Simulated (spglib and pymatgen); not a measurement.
## Rb$_{3}$LiPb$_{4}$ in Cmcm

Space group Cmcm (No. 63); a = 7.277 Å, b = 16.433 Å, c = 10.658 Å, α = β = γ = 90.00°

| atom | site | symmetry | x | y | z |
|---|---|---|---|---|---|
| Rb | 4c | m2m | 0.0000 | 0.2262 | 0.2500 |
| Rb | 8f | m.. | 0.0000 | 0.6128 | 0.0438 |
| Li | 4a | 2/m.. | 0.0000 | 0.0000 | 0.0000 |
| Pb | 8g | ..m | 0.2170 | 0.0335 | 0.7500 |
| Pb | 8f | m.. | 0.0000 | 0.1673 | 0.6068 |

Generate every atomic position in the conventional cell.

32 atoms, in fractional coordinates:

```tsv
atom	x	y	z
Rb	0.0000	0.2262	0.2500
Rb	0.0000	0.7738	0.7500
Rb	0.5000	0.2738	0.7500
Rb	0.5000	0.7262	0.2500
Rb	0.0000	0.3872	0.5438
Rb	0.0000	0.3872	0.9562
Rb	0.0000	0.6128	0.0438
Rb	0.0000	0.6128	0.4562
Rb	0.5000	0.1128	0.0438
Rb	0.5000	0.1128	0.4562
Rb	0.5000	0.8872	0.5438
Rb	0.5000	0.8872	0.9562
Li	0.0000	0.0000	0.0000
Li	0.0000	0.0000	0.5000
Li	0.5000	0.5000	0.0000
Li	0.5000	0.5000	0.5000
Pb	0.2170	0.0335	0.7500
Pb	0.2170	0.9665	0.2500
Pb	0.2830	0.4665	0.2500
Pb	0.2830	0.5335	0.7500
Pb	0.7170	0.4665	0.2500
Pb	0.7170	0.5335	0.7500
Pb	0.7830	0.0335	0.7500
Pb	0.7830	0.9665	0.2500
Pb	0.0000	0.1673	0.6068
Pb	0.0000	0.1673	0.8932
Pb	0.0000	0.8327	0.1068
Pb	0.0000	0.8327	0.3932
Pb	0.5000	0.3327	0.1068
Pb	0.5000	0.3327	0.3932
Pb	0.5000	0.6673	0.6068
Pb	0.5000	0.6673	0.8932
```

Structure: Materials Project mp-1209665, relaxed with DFT. By spglib and pymatgen, symprec 0.01 Å.
